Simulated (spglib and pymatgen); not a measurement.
```cif
data_AlY
_chemical_formula_sum 'Y1 Al1'
_space_group_name_H-M_alt 'Pm-3m'
_space_group_IT_number 221
_space_group_name_Hall '-P 4 2 3'
_cell_length_a 3.59889
_cell_length_b 3.59889
_cell_length_c 3.59889
_cell_angle_alpha 90.000
_cell_angle_beta 90.000
_cell_angle_gamma 90.000
loop_
_atom_site_label
_atom_site_type_symbol
_atom_site_symmetry_multiplicity
_atom_site_Wyckoff_symbol
_atom_site_fract_x
_atom_site_fract_y
_atom_site_fract_z
_atom_site_occupancy
Y1 Y 1 b 0.50000 0.50000 0.50000 1
Al1 Al 1 a 0.00000 0.00000 0.00000 1
```

Q: How many optical modes are there at Γ, of which symmetry, and which show in IR and Raman spectra?

A: Point group m-3m, 2 atoms in the primitive cell, 6 modes. Γ = 2T1u. Acoustic: T1u. IR active: T1u. Raman active: none. Silent: none. (Labels as in phonopy's character tables, standard setting.)

Structure: Materials Project mp-11229, relaxed with DFT. (spglib and pymatgen; tolerance 0.01 Å.)
